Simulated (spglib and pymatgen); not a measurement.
# Mg4Se3S: a form to analyse

Space group R3m, hexagonal axes (No. 160); a = b = 4.192 Å, c = 41.078 Å, α = β = 90.00°, γ = 120.00°

```
atom  site  symmetry       x       y       z
----  ----  --------  ------  ------  ------
Mg      3a        3m  0.0000  0.0000  0.9980
Mg      3a        3m  0.0000  0.0000  0.7498
Mg      3a        3m  0.0000  0.0000  0.5002
Mg      3a        3m  0.0000  0.0000  0.2521
Se      3a        3m  0.0000  0.0000  0.0614
Se      3a        3m  0.0000  0.0000  0.8125
Se      3a        3m  0.0000  0.0000  0.5632
S       3a        3m  0.0000  0.0000  0.3126
```

Question: Which lines does a powder of this crystal give with neutron radiation (λ = 1.5401 Å)?

Answer: Simulated powder pattern, neutron, λ = 1.5401 Å (kinematic, ideal powder, no thermal factors, coherent scattering alone; the 30 strongest lines at most, above 1 %, up to 2θ = 90°):

```json
[
 {"2θ (°)": "6.45", "d (Å)": "13.693", "I/Imax (%)": "5.9", "hkl": "(0003)"},
 {"2θ (°)": "12.92", "d (Å)": "6.846", "I/Imax (%)": "1.5", "hkl": "(0006)"},
 {"2θ (°)": "19.43", "d (Å)": "4.564", "I/Imax (%)": "1.0", "hkl": "(0009)"},
 {"2θ (°)": "24.59", "d (Å)": "3.616", "I/Imax (%)": "1.7", "hkl": "(1 0 -1 1)"},
 {"2θ (°)": "24.88", "d (Å)": "3.575", "I/Imax (%)": "1.5", "hkl": "(0 1 -1 2)"},
 {"2θ (°)": "26.00", "d (Å)": "3.423", "I/Imax (%)": "86", "hkl": "(1 0 -1 4)+(0 0 0 12)"},
 {"2θ (°)": "26.82", "d (Å)": "3.321", "I/Imax (%)": "1.3", "hkl": "(0 1 -1 5)"},
 {"2θ (°)": "28.89", "d (Å)": "3.087", "I/Imax (%)": "1.0", "hkl": "(1 0 -1 7)"},
 {"2θ (°)": "30.11", "d (Å)": "2.964", "I/Imax (%)": "1.2", "hkl": "(0 1 -1 8)"},
 {"2θ (°)": "32.89", "d (Å)": "2.720", "I/Imax (%)": "1.3", "hkl": "(1 0 -1 10)"},
 {"2θ (°)": "37.70", "d (Å)": "2.384", "I/Imax (%)": "1.6", "hkl": "(1 0 -1 13)"},
 {"2θ (°)": "39.44", "d (Å)": "2.282", "I/Imax (%)": "1.2", "hkl": "(0 1 -1 14)+(0 0 0 18)"},
 {"2θ (°)": "43.11", "d (Å)": "2.096", "I/Imax (%)": "100", "hkl": "(1 1 -2 0)+(1 0 -1 16)"},
 {"2θ (°)": "45.02", "d (Å)": "2.012", "I/Imax (%)": "1.2", "hkl": "(0 1 -1 17)"},
 {"2θ (°)": "47.69", "d (Å)": "1.905", "I/Imax (%)": "1.2", "hkl": "(1 1 -2 9)"},
 {"2θ (°)": "51.03", "d (Å)": "1.788", "I/Imax (%)": "76", "hkl": "(1 1 -2 12)+(0 2 -2 4)"},
 {"2θ (°)": "62.60", "d (Å)": "1.482", "I/Imax (%)": "27", "hkl": "(0 2 -2 16)"},
 {"2θ (°)": "68.96", "d (Å)": "1.360", "I/Imax (%)": "48", "hkl": "(2 1 -3 4)+(2 0 -2 20)"},
 {"2θ (°)": "71.02", "d (Å)": "1.326", "I/Imax (%)": "1.2", "hkl": "(1 1 -2 24)+(1 2 -3 8)"},
 {"2θ (°)": "71.40", "d (Å)": "1.320", "I/Imax (%)": "1.2", "hkl": "(0 1 -1 29)"},
 {"2θ (°)": "75.44", "d (Å)": "1.259", "I/Imax (%)": "1.1", "hkl": "(2 1 -3 13)"},
 {"2θ (°)": "79.03", "d (Å)": "1.210", "I/Imax (%)": "79", "hkl": "(2 1 -3 16)+(3 0 -3 0)"},
 {"2θ (°)": "80.38", "d (Å)": "1.193", "I/Imax (%)": "1.0", "hkl": "(1 2 -3 17)"},
 {"2θ (°)": "84.40", "d (Å)": "1.146", "I/Imax (%)": "1.2", "hkl": "(1 1 -2 30)+(1 0 -1 34)"},
 {"2θ (°)": "84.89", "d (Å)": "1.141", "I/Imax (%)": "50", "hkl": "(1 2 -3 20)+(3 0 -3 12)"},
 {"2θ (°)": "87.19", "d (Å)": "1.117", "I/Imax (%)": "1.0", "hkl": "(2 0 -2 29)+(0 1 -1 35)"}
]
```

Coordinates from mp-1222134 of the Materials Project (computed, not measured). Analysis: spglib and pymatgen, 0.01 Å.
